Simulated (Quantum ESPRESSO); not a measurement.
Worked example: self-consistent single point of Na₂O (Fm-3m, 3 atoms in the cell) in Quantum ESPRESSO.

Computed with revPBE, GBRV 1.5 ultrasoft (PBE) pseudopotentials (plane waves; Quantum ESPRESSO).

```yaml
crystal:
  lattice:
    - [0.00000, 2.79240, 2.79240]
    - [2.79240, 0.00000, 2.79240]
    - [2.79240, 2.79240, 0.00000]
  atoms:
    - { symbol: Na, position: [0.25000, 0.25000, 0.25000] }
    - { symbol: Na, position: [0.75000, 0.75000, 0.75000] }
    - { symbol: O, position: [0.00000, 0.00000, 0.00000] }
```

Reference input (self-consistent single point, DFT, PBE, plane waves, GBRV 1.5 ultrasoft (PBE) pseudopotentials): ecutwfc = 40 Ry; ecutrho = 200 Ry; occupations = fixed; potentials = {Na: na_pbe_v1.5.uspp.F.UPF, O: o_pbe_v1.2.uspp.F.UPF}; K_POINTS = automatic 7 7 7 0 0 0; nbnd = 20; conv_thr = 1e-11 Ry; mixing_beta = 0.5. This run's input differs from it in these lines:

```diff
@@ -15,2 +15,3 @@
  nbnd = 20,
+ input_dft = 'revpbe',
 /
```

Output, abridged:

```
     Self-consistent Calculation

     iteration #  1     ecut=    40.00 Ry     beta= 0.50

     total energy              =    -222.92353681 Ry
     estimated scf accuracy    <       0.89587617 Ry

     iteration #  2     ecut=    40.00 Ry     beta= 0.50

     total energy              =    -223.12099350 Ry
     estimated scf accuracy    <       0.71503826 Ry

     iteration #  3     ecut=    40.00 Ry     beta= 0.50

     total energy              =    -223.24779057 Ry
     estimated scf accuracy    <       0.01997944 Ry

   [... 7 blocks of this kind left out ...]

     iteration # 11     ecut=    40.00 Ry     beta= 0.50

     total energy              =    -223.25283425 Ry
     estimated scf accuracy    <          1.4E-10 Ry

     iteration # 12     ecut=    40.00 Ry     beta= 0.50
     End of self-consistent calculation

     highest occupied, lowest unoccupied level (ev):     3.2585    5.3110

!    total energy              =    -223.25283425 Ry
     estimated scf accuracy    <          6.7E-12 Ry

     convergence has been achieved in  12 iterations

     Forces acting on atoms (cartesian axes, Ry/au):

     atom    1 type  1   force =     0.00000000    0.00000000    0.00000000
   [... zero for the other atoms too ...]

     Total force =     0.000000     Total SCF correction =     0.000000

          total   stress  (Ry/bohr**3)                   (kbar)     P=       25.24
   0.00017161   0.00000000   0.00000000           25.24        0.00        0.00
   0.00000000   0.00017161   0.00000000            0.00       25.24        0.00
   0.00000000   0.00000000   0.00017161            0.00        0.00       25.24

   JOB DONE.
```

The run converged in 12 iterations. Against the reference run the pressure goes from 0.56 to 2.52 GPa and the gap on the mesh goes from 1.915 to 2.052 eV.

The starting cell comes from a database of computed structures (which also holds hypothetical and non-ambient phases and stackings), without a prior relaxation at this level. Its lattice was rescaled by a random factor within 2.5 % of one.
